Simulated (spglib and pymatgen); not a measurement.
# Sm(GeRu)2: one structure

```cif
data_Ge4Ru4Sm2
_chemical_formula_sum 'Sm2 Ge4 Ru4'
_space_group_name_H-M_alt 'I4/mmm'
_space_group_IT_number 139
_space_group_name_Hall '-I 4 2'
_cell_length_a 4.25761
_cell_length_b 4.25761
_cell_length_c 9.94448
_cell_angle_alpha 90.000
_cell_angle_beta 90.000
_cell_angle_gamma 90.000
loop_
_atom_site_label
_atom_site_type_symbol
_atom_site_symmetry_multiplicity
_atom_site_Wyckoff_symbol
_atom_site_fract_x
_atom_site_fract_y
_atom_site_fract_z
_atom_site_occupancy
Sm1 Sm 2 a 0.00000 0.00000 0.00000 1
Ge1 Ge 4 e 0.00000 0.00000 0.36750 1
Ru1 Ru 4 d 0.00000 0.50000 0.25000 1
```

### Question
Which lines does a powder of this crystal give with Cu Kα radiation (λ = 1.54184 Å)?

### Answer
Simulated powder pattern, Cu Kα, λ = 1.54184 Å (kinematic, ideal powder, no thermal factors, no anomalous dispersion; the 30 strongest lines at most, above 1 %, up to 2θ = 90°):

| 2θ (°) | d (Å) | I/Imax (%) | hkl |
|---|---|---|---|
| 17.84 | 4.972 | 6.5 | (002) |
| 22.72 | 3.914 | 5.5 | (101) |
| 29.67 | 3.011 | 5.5 | (110) |
| 34.28 | 2.616 | 65 | (103) |
| 34.84 | 2.575 | 100 | (112) |
| 36.13 | 2.486 | 8.4 | (004) |
| 42.46 | 2.129 | 63 | (200) |
| 46.40 | 1.957 | 1.8 | (202) |
| 47.43 | 1.917 | 14 | (114) |
| 48.69 | 1.870 | 1.6 | (211) |
| 50.66 | 1.802 | 15 | (105) |
| 55.67 | 1.651 | 32 | (213) |
| 56.95 | 1.617 | 8.6 | (204) |
| 61.61 | 1.505 | 20 | (220) |
| 64.14 | 1.452 | 22 | (116) |
| 68.18 | 1.375 | 12 | (215) |
| 69.86 | 1.346 | 1.1 | (310) |
| 72.44 | 1.305 | 7.2 | (303) |
| 72.77 | 1.300 | 22 | (312) |
| 73.55 | 1.288 | 4.0 | (224) |
| 76.66 | 1.243 | 5.1 | (008) |
| 81.26 | 1.184 | 5.6 | (314) |
| 83.72 | 1.155 | 3.5 | (305) |
| 87.74 | 1.112 | 8.9 | (323) |

The structure is the DFT-relaxed one (GGA, GGA+U or r2SCAN) of Materials Project entry mp-21224. Worked out with spglib and pymatgen to 0.01 Å.
